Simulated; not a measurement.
Input (CAM-B3LYP/def2-TZVPD):

Input for the program:
```yaml
crystal:
  periodic: [false, false, false]
  atoms:
    - {symbol: Pb, position_ang: [0.01867915, -0.00786748, 0.25330356]}
    - {symbol: F, position_ang: [0.74587560, 1.44027966, -1.17159474]}
    - {symbol: F, position_ang: [-0.91606341, -1.36859816, -1.13628212]}
basis:
  gaussian:
    orbitals: def2-TZVPD
hamiltonian:
  xc: {name: CAM-B3LYP}
total_charge: -1
magnetization: {spin_polarized: true, initial_magnetization: 1}
output: {forces: true}
```

Output:

```
Functional definition: CAM-B3LYP
integrals: 0.06 GiB planned
858 factors; their error is unknown
integrals: 0.09 GiB planned
277 factors; integrals over basis functions are off by at most 6.3e-5 eV
mean field: 0.74 GiB planned
mean field evaluation 1: about -10685.4609 eV, gradient 1.3e1 eV
mean field evaluation 2: about -10685.4783 eV, gradient 1.4e1 eV
mean field evaluation 4: about -10686.0169 eV, gradient 7.5e-1 eV
mean field evaluation 8: about -10686.0641 eV, gradient 1.2e-1 eV
mean field evaluation 16: about -10686.0643 eV, gradient 1.8e-4 eV
mean field -10686.06425301 eV, -392.7056180236 hartree, gradient 4.9e-5 eV, S^2 0.752767; 1 other end points of the search recorded, 0 dependent functions left out
the calculation of the forces begins
reference -10686.06435538 eV, -392.7056217856 hartree; 21, 20 occupied and 115, 116 virtual orbitals, 858 factors
Total energy: -10686.06435538 eV, -392.7056217856 hartree
Atom 0 at     0.018679    -0.007867     0.253304 Å, force    -0.013535     0.005701    -0.183541 eV/Å
Atom 1 at     0.745876     1.440280    -1.171595 Å, force    -0.055632    -0.108313     0.093096 eV/Å
Atom 2 at    -0.916063    -1.368598    -1.136282 Å, force     0.069167     0.102612     0.090445 eV/Å
Dipole moment:     0.070789    -0.029815     0.959946 e Å
```
